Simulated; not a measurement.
Input and output of a self-consistent single point for CdF2 (I4mm, 3 atoms in the cell) (unnamed code).

Method of the run: PBEsol, default PAW files made with PBE (plane waves; the unnamed code).

```
CdF2
1.0
    0.00000     2.68691     2.68691
    2.68691     0.00000     2.68691
    2.68691     2.68691     0.00000
Cd F
1 2
Direct
  0.00930   0.00930   0.99070
  0.25000   0.25000   0.25000
  0.75000   0.75000   0.75000
```

Reference input (self-consistent single point, DFT, PBEsol, plane waves, default PAW files made with PBE): basis.ecutwfc = 420 eV; kpoints.mp_grid.grid = 8 8 8; hamiltonian.xc = pbesol; hamiltonian.pseudopotentials = {kind: paw} (the program's default PAW files); scf.occupations.method = fermi_dirac; scf.occupations.width = 0.02 eV. This run's input differs from it in these lines:

Input for the unnamed code:
```diff
@@ -10,3 +10,3 @@
 basis:
-  ecutwfc: 420.0 eV
+  ecutwfc: 1010.0 eV
 kpoints:
```

The program printed (abridged):

```
SCF iter   1: F=—  HF=-9785.894115 eV  |F-HF|=—  |Δ(HF+E_count)|=         —  Δρ=1.64e-2  dr2=6.86e-2  ethr=1.77e-3  ⟨swp⟩=5.1  Hψ=5400  notcnv=0
all-band conjugate gradients solve this SCF's bands
preconditioner: auto → none
SCF iter   2: F=—  HF=-9785.878709 eV  |F-HF|=—  |Δ(HF+E_count)|=   1.54e-2  Δρ=8.12e-3  dr2=1.39e-2  ethr=2.02e-4  ⟨swp⟩=2.0  Hψ=2714  notcnv=0
SCF iter   3: F=—  HF=-9785.874465 eV  |F-HF|=—  |Δ(HF+E_count)|=   4.24e-3  Δρ=9.50e-4  dr2=1.69e-4  ethr=4.10e-5  ⟨swp⟩=2.3  Hψ=2234  notcnv=0
SCF iter   4: F=—  HF=-9785.874461 eV  |F-HF|=—  |Δ(HF+E_count)|=   3.42e-6  Δρ=4.45e-4  dr2=2.28e-5  ethr=4.96e-7  ⟨swp⟩=2.2  Hψ=1696  notcnv=0
SCF iter   5: F=—  HF=-9785.874454 eV  |F-HF|=—  |Δ(HF+E_count)|=   7.70e-6  Δρ=1.53e-5  dr2=3.00e-8  ethr=6.72e-8  ⟨swp⟩=2.7  Hψ=2143  notcnv=0
SCF iter   6: F=-9785.874454 eV  HF=-9785.874454 eV  |F-HF|=7.41e-9  |Δ(HF+E_count)|=   1.10e-7  Δρ=3.96e-6  dr2=1.67e-9  ethr=8.82e-11  ⟨swp⟩=2.0  Hψ=4318  notcnv=0
SCF 1 converged in 6 iterations: F = -9785.874454 eV  dr2 = 1.67e-9
Free energy (F): -9785.874454 eV
Internal energy: -9785.874454 eV  (E = F + TS)
E sigma→0 (E₀):  -9785.874454 eV
Fermi energy:    7.935090 eV
--- Forces (eV/Å), atoms counted from 1 ---
  atom   1  Cd    -0.00000000     0.00000000    -0.25085080
  atom   2  F     -0.00000000     0.00000000     0.12539312
  atom   3  F      0.00000000    -0.00000000     0.12539312
--- Stress (GPa, compression-positive) ---
        0.774032       0.000000       0.000000
        0.000000       0.774032       0.000000
        0.000000       0.000000       0.672764
  P = ⅓ Tr σ = 0.7403 GPa (7.403 kbar)
  The stress holds the Pulay correction. Without it, at fixed plane waves, as pw.x and ABINIT print it: P = 0.7368 GPa
```

The run converged in 6 iterations. Against the reference run the free energy goes down by 5.8 meV/atom, the pressure moves little (0.76 to 0.74 GPa), the largest force hardly changes (0.250 to 0.251 eV/Å) and the gap on the mesh stays at 2.961 eV.

The starting cell has typed, rounded lattice constants, without a prior relaxation at this level. Its lattice was rescaled by up to half a per cent. One atom was moved a little off its site on purpose. The unnamed code's pressure includes its estimate of the finite-basis (Pulay) stress.
